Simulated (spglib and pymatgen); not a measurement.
Film: SmRe2, P6₃/mmc (No. 194), a = b = 5.4531 Å, c = 8.9256 Å, α = β = 90.00°, γ = 120.00°.

Substrate: SrTiO3, Pm-3m (No. 221), a = b = c = 3.9127 Å, α = β = γ = 90.00°; face (110).

Task: Find a small coincidence cell for low-index faces of SmRe2 on SrTiO3 (110), and its misfit.

Result: Several could match; the one computed here: lattice matching after Zur and McGill, cells up to 250 Å², about 3 % in length and 1 % in angle, strain as put on the film; geometry alone, chemistry at the interface ignored.

```
film face  film meshes  substrate meshes  area (Å²)  side 1 (Å)  side 2 (Å)  angle (°)  strain 1 (%)  strain 2 (%)
---------  -----------  ----------------  ---------  ----------  ----------  ---------  ------------  ------------
(001)             none                 –          –           –           –          –             –             –
(100)                3                 7      151.6        5.53       27.39       90.0          +1.5          +2.3
(110)             none                 –          –           –           –          –             –             –
(101)                4                10      216.5       11.07       20.33       74.2          +1.5          -2.8
```

SrTiO3: Coordinates from mp-5229 of the Materials Project (computed, not measured).

Structure: Materials Project mp-1102035, relaxed with DFT. Worked out with spglib and pymatgen to 0.01 Å.
